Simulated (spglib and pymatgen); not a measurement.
Space group Pnma (No. 62); a = 9.287 Å, b = 6.928 Å, c = 5.442 Å, α = β = γ = 90.00°

```tsv
atom	site	symmetry	x	y	z
V	4c	.m.	0.3098	0.2500	0.0694
Cu	4a	-1	0.0000	0.0000	0.0000
Ag	4c	.m.	0.1383	0.2500	0.5270
O	4c	.m.	0.1102	0.2500	0.0826
O	4c	.m.	0.1308	0.7500	0.2719
O	8d	1	0.3751	0.0459	0.2235
```

Problem. With the formal charges V +5, Cu +2, Ag +1, O -2, give the electrostatic site potentials and the Ewald energy per formula unit.

Solution. Ewald energy -264.25 eV per VCuAgO4 (-25496 kJ/mol). Potentials: V (4c) -51.55 V, Cu (4a) -26.75 V, Ag (4c) -11.72 V, O (4c at 0.110, 0.250, 0.083) 25.18 V, O (4c at 0.131, 0.750, 0.272) 24.95 V, O (8d) 26.32 V (zero of potential: the cell average). This is the point-charge term alone, without repulsion, polarisation or covalency.

The structure is the DFT-relaxed one (GGA, GGA+U or r2SCAN) of Materials Project entry mp-510659. By spglib and pymatgen, symprec 0.01 Å.
